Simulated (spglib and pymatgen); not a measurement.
```
CaPd
1.0
    3.50569     0.00000     0.00000
    0.00000     3.50569     0.00000
    0.00000     0.00000     3.50569
Ca Pd
1 1
Cartesian
  0.00000   0.00000   0.00000
  1.75284   1.75284   1.75284
```

Q: Compute the reciprocal basis b1, b2, b3 (a_i·b_j = 2π δ_ij).

A: rows in 1/Å:
```
1.7923  0.0000  0.0000
0.0000  1.7923  0.0000
0.0000  0.0000  1.7923
```

Zone volume 5.757 Å⁻³.

Q: Reduce the Γ-centred 12×12×12 Monkhorst–Pack mesh by symmetry and time reversal: how many points are left?

A: 84 of 1728.

Q: Which high-symmetry points and path would a band plot use?

A: This is not unique; one that fits is the path of Hinuma et al. (seekpath, lattice type cP2): Γ–X, X–M, M–Γ, Γ–R, R–X, R–M.

| point | k1 | k2 | k3 |
|---|---|---|---|
| Γ | 0.0000 | 0.0000 | 0.0000 |
| X | 0.0000 | 0.5000 | 0.0000 |
| M | 0.5000 | 0.5000 | 0.0000 |
| R | 0.5000 | 0.5000 | 0.5000 |

Coordinates from mp-213 of the Materials Project (computed, not measured). By spglib and pymatgen, symprec 0.01 Å.
